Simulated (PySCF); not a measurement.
Gas-phase reaction: 2 InCl₂ + 2 InH₃ → 3 InH₂Cl + InCl

Method: PySCF energies (xtb for GFN2) plus ideal-gas RRHO corrections (1 bar). † marks an energy on the PBE0/def2-TZVP geometry and frequencies; other levels use their own. CCSD(T) freezes the core. Open shells (unrestricted): InCl₂ (multiplicity 2); the rest are closed-shell singlets. GFN2 has no spin-polarisation term. B3LYP is the form with VWN-RPA correlation. In: scalar-relativistic def2 core potential, no spin-orbit coupling. InCl₂, InH₃, InH₂Cl: computed as isolated molecules; such fragments, hydroxides, amides, oligomers or adducts are transient or little studied in the gas. CCSD(T) isn't extrapolated to the basis-set limit; its ΔH°(298 K) is -213.7 kJ in def2-SVP and -232.6 kJ in def2-TZVPP. The harmonic model lacks anharmonicity and excited electronic states, which grow with temperature; levels with a mode under 35 cm⁻¹ are left out. Soft modes under 120 cm⁻¹ make the harmonic entropy rough for InCl₂.

ΔH° and ΔS° at 298 K: B3LYP/def2-TZVP† -221 kJ, -9 J/K; CCSD(T)/def2-SVP† -214 kJ, -9 J/K; CCSD(T)/def2-TZVPP† -233 kJ, -9 J/K; GFN2-xTB -204 kJ, -19 J/K; HF/def2-TZVP† -174 kJ, -9 J/K.

**Question.** With the heat capacities included, give log10 K (1 bar) at 500, 800, 1200, 1400, 2000 K from B3LYP/def2-TZVP†, CCSD(T)/def2-SVP†, CCSD(T)/def2-TZVPP†, GFN2-xTB, HF/def2-TZVP†.

**Answer.** 
| T (K) | B3LYP/def2-TZVP† | CCSD(T)/def2-SVP† | CCSD(T)/def2-TZVPP† | GFN2-xTB | HF/def2-TZVP† |
|---|---|---|---|---|---|
| 500 | 22.6 | 21.8 | 23.8 | 20.3 | 17.7 |
| 800 | 14.0 | 13.5 | 14.7 | 12.4 | 10.9 |
| 1200 | 9.2 | 8.9 | 9.7 | 8.0 | 7.2 |
| 1400 | 7.8 | 7.6 | 8.3 | 6.8 | 6.1 |
| 2000 | 5.4 | 5.2 | 5.7 | 4.5 | 4.2 |
